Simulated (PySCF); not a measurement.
Gas-phase reaction: 3 CH3GeH3 + 2 C3H3 (propargyl) → 3 GeH4 + 3 C3H4 (propyne)

Computed with PySCF and rigid-rotor harmonic-oscillator thermochemistry at 1 bar. † marks an energy on the PBE0/def2-TZVP geometry and frequencies; other levels use their own. CCSD(T) freezes the core. 6-31G* has spherical d functions here. Open shells (unrestricted): C3H3 (propargyl) (multiplicity 2); the rest are closed-shell singlets. Ge: all electrons, no relativistic terms. CCSD(T) isn't extrapolated to the basis-set limit; its ΔH°(298 K) is -28.8 kJ in def2-SVP and -1.0 kJ in def2-TZVPP. The harmonic model lacks anharmonicity and excited electronic states, which grow with temperature; levels with a mode under 35 cm⁻¹ are left out. Internal rotation in CH3GeH3 is treated as a harmonic vibration of one conformer, which makes the entropy rough. Warning, large T1 diagnostic: C3H3 (propargyl) (CCSD(T)/def2-TZVPP†). Warning, spin contamination: C3H3 (propargyl) (CCSD(T)/def2-TZVPP†, HF/6-31G*, HF/def2-TZVP†).

ΔH° and ΔS° at 298 K: CCSD(T)/def2-TZVPP† -1 kJ, 77 J/K; HF/6-31G* 94 kJ, 71 J/K; HF/def2-TZVP† 79 kJ, 77 J/K.

Problem. With the heat capacities included, give log10 K (1 bar) at 1000, 1200, 1600, 1800, 2000 K from CCSD(T)/def2-TZVPP†, HF/6-31G*, HF/def2-TZVP†.

Solution. 
| T (K) | CCSD(T)/def2-TZVPP† | HF/6-31G* | HF/def2-TZVP† |
|---|---|---|---|
| 1000 | 3.5 | -1.9 | -0.7 |
| 1200 | 3.4 | -1.3 | -0.1 |
| 1600 | 3.1 | -0.5 | 0.5 |
| 1800 | 3.0 | -0.3 | 0.7 |
| 2000 | 3.0 | -0.1 | 0.9 |
